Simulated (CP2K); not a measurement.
Input and output of a self-consistent single point for KCl (I4mm, 2 atoms in the cell) (CP2K).

Method of the run: PBE, GPW, DZVP-MOLOPT-SR-GTH basis, GTH-PBE potentials (GTH_POTENTIALS) (CP2K 2026.2).

The change in words: lattice scaled by 0.98; KPOINTS/SCHEME: MONKHORST-PACK 3 3 3 → MONKHORST-PACK 12 12 12; GAMMA_CENTERED: default → T. Reference geometry:
```
KCl
1.0
    4.43436     0.00000     0.00000
    2.21718     3.84027     0.00000
    2.21718     1.28009     3.62064
K Cl
1 1
Direct
  0.00797   0.00797   0.99203
  0.50000   0.50000   0.50000
```

Reference input (self-consistent single point, DFT PBE, GPW, DZVP-MOLOPT-SR-GTH basis, GTH-PBE potentials (GTH_POTENTIALS)): CUTOFF = 500 Ry; REL_CUTOFF = 40 Ry; SMEAR/METHOD = FERMI_DIRAC; ELECTRONIC_TEMPERATURE = 232.09 K; KPOINTS/SCHEME = MONKHORST-PACK 3 3 3; XC_FUNCTIONAL = PBE; K/BASIS_SET = DZVP-MOLOPT-SR-GTH-q9; K/POTENTIAL = GTH-PBE-q9; Cl/BASIS_SET = DZVP-MOLOPT-SR-GTH-q7; Cl/POTENTIAL = GTH-PBE-q7; METHOD = GPW; EPS_DEFAULT = 1e-10. This run's input differs from it in these lines:

```diff
@@ -40,3 +40,4 @@
     &KPOINTS
-      SCHEME MONKHORST-PACK 3 3 3
+      SCHEME MONKHORST-PACK 12 12 12
+      GAMMA_CENTERED T
     &END KPOINTS
@@ -63,5 +64,5 @@
     &CELL
-      A 4.43435900 0.00000000 0.00000000
-      B 2.21717900 3.84026700 0.00000000
-      C 2.21717900 1.28008900 3.62063900
+      A 4.34567200 0.00000000 0.00000000
+      B 2.17283600 3.76346200 0.00000000
+      C 2.17283600 1.25448700 3.54822600
       PERIODIC XYZ
@@ -69,4 +70,4 @@
     &COORD
-      K        0.03535514     0.02041230    -0.02886735
-      Cl       4.43435850     2.56017800     1.81031950
+      K        0.03464804     0.02000406    -0.02829001
+      Cl       4.34567200     2.50897450     1.77411300
     &END COORD
```

The program printed (abridged):

```
 SCF WAVEFUNCTION OPTIMIZATION

  Step     Update method      Time    Convergence         Total energy    Change
     1 NoMix/Diag. 0.40E+00      -     0.94541325       -43.3820885621 -4.34E+01
     2 Broy./Diag. 0.40E+00      -     0.04513791       -42.8931186066  4.89E-01
     3 Broy./Diag. 0.40E+00      -     0.06181131       -43.2106615195 -3.18E-01
     4 Broy./Diag. 0.40E+00      -     0.01026182       -43.3721675857 -1.62E-01
     5 Broy./Diag. 0.40E+00      -     0.00351747       -43.3631936452  8.97E-03
     6 Broy./Diag. 0.40E+00      -     0.00093811       -43.3717936201 -8.60E-03
   [... 2 lines left out ...]
     9 Broy./Diag. 0.40E+00      -     0.00000866       -43.3710533256 -6.66E-05
    10 Broy./Diag. 0.40E+00      -     0.00000675       -43.3710482766  5.05E-06
    11 Broy./Diag. 0.40E+00      -     0.00000127       -43.3710539700 -5.69E-06
    12 Broy./Diag. 0.40E+00      -     0.00000022       -43.3710558327 -1.86E-06
  *** SCF run converged in    12 steps ***

  Overlap energy of the core charge distribution:               0.00000000000000
  Self energy of the core charge distribution:                -90.83796313157626
  Core Hamiltonian energy:                                     21.38583614400049
  Hartree energy:                                              33.42237388981257
  Exchange-correlation energy:                                 -7.34130273491256
  Electronic entropic energy:                                  -0.00000000000000
  Fermi energy:                                                 0.16914296958339

  Total energy:                                               -43.37105583267576
  Total energy (extrapolated to T->0):                        -43.37105583267576

                     Mulliken Population Analysis

   [... lines left out ...]

 STRESS| Analytical stress tensor [bar]
 STRESS|                        x                   y                   z
 STRESS|      x        2.67731078139E+04   2.64187103419E+02  -3.68151858043E+02
 STRESS|      y        2.64187103419E+02   2.64679979710E+04  -2.12528153533E+02
 STRESS|      z       -3.68151858043E+02  -2.12528153533E+02   2.66184944884E+04
 STRESS| 1/3 Trace                                             2.66198667578E+04
```

The run converged in 12 iterations. Against the reference run the free energy goes up by 19.5 meV/atom, the pressure goes from 1.19 to 2.66 GPa, the largest force goes from 0.075 to 0.096 eV/Å and the gap on the mesh goes from 5.216 to 5.452 eV.

The starting cell has typed, rounded lattice constants, without a prior relaxation at this level. Its lattice was rescaled by up to half a per cent. One atom was moved a little off its site on purpose. For this run, on top of that: lattice scaled by 0.98. Values carry the incompleteness of an atom-centred basis.

Cost on one core of a shared machine: roughly 70 s.
